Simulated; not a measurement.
System: C₃H₉O, charge 1, multiplicity 1. It need not be the lowest isomer of its formula. 
Coordinates optimised at B3LYP-D3(BJ)/def2-TZVP:
```
C
H 1 1.0884
C 1 1.4966 2 113.36
H 3 1.0894 1 111.65 2 174.09
H 3 1.0910 4 110.16 1 125.79
H 3 1.0925 4 108.19 5 116.48
C 1 1.4966 2 113.36 3 -137.11
H 7 1.0894 1 111.65 2 -174.09
H 7 1.0910 8 110.16 1 -125.79
H 7 1.0925 8 108.19 9 -116.48
O 1 1.6223 2 101.88 3 111.44
H 11 0.9745 1 113.58 2 63.17
H 11 0.9745 12 109.74 1 128.33
```
Charge +1, spin multiplicity 1.

Question: Give the harmonic wavenumbers at B3LYP-D3(BJ)/def2-TZVP (finite differences of forces, unscaled).

Answer: 182, 225, 263, 350, 353, 432, 512, 680, 874, 885, 941, 959, 1071, 1204, 1206, 1320, 1391, 1423, 1428, 1473, 1481, 1485, 1504, 1635, 3045, 3049, 3107, 3110, 3112, 3133, 3143, 3641, 3734 cm⁻¹. Zero-point energy 74.8 kcal/mol.

Question: From these and the geometry, give the ideal-gas thermochemistry at 298.15 K and 1 atm (rigid rotor, harmonic oscillator).

Answer: Point group Cs, rotational symmetry number 1. Rotational constants 7.775, 7.663, 4.398 GHz. S(trans) 38.25, S(rot) 24.62, S(vib) 10.82, S(elec, spin only) 0.00, S 73.7 cal/(mol K). H(298) - H(0) 4.40 kcal/mol; G - E(el) 57.3 kcal/mol.
